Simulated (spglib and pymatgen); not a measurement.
**Tb2Ru2O7: one structure**

A powder of Tb2Ru2O7 is cubic.

Simulated powder pattern, Cu Kα, λ = 1.54184 Å (kinematic, ideal powder, no thermal factors, no anomalous dispersion; the 18 strongest lines at most, above 1 %, up to 2θ = 90°):

| 2θ (°) | I/Imax (%) |
|---|---|
| 15.07 | 4.0 |
| 29.09 | 1.7 |
| 30.42 | 100 |
| 35.26 | 33 |
| 38.55 | 4.9 |
| 46.34 | 2.0 |
| 50.73 | 47 |
| 53.23 | 1.5 |
| 60.31 | 42 |
| 63.29 | 9.5 |
| 74.58 | 6.7 |
| 82.63 | 17 |
| 85.27 | 14 |

Task: Index the lines and give the lattice centring and cell parameters.

Result: With 1/d² = (h² + k² + l²)/a², the values of sin²θ stand in the ratios 3 : 11 : 12 : 16 : 19 : 27 : 32 : 35 : 44 : 48 : 64 : 76 : 80. Centring F, a = 10.1803 Å, b = 10.1803 Å, c = 10.1803 Å, α = 90.00°, β = 90.00°, γ = 90.00°. Lines: 15.07° (111), 29.09° (311), 30.42° (222), 35.26° (400), 38.55° (331), 46.34° (511)+(333), 50.73° (440), 53.23° (531), 60.31° (622), 63.29° (444), 74.58° (800), 82.63° (662), 85.27° (840). The structure behind the pattern has space group Fd-3m, origin choice 1 (No. 227); the lines alone need not fix it.

Coordinates from mp-15161 of the Materials Project (computed, not measured). Worked out with spglib and pymatgen to 0.01 Å.
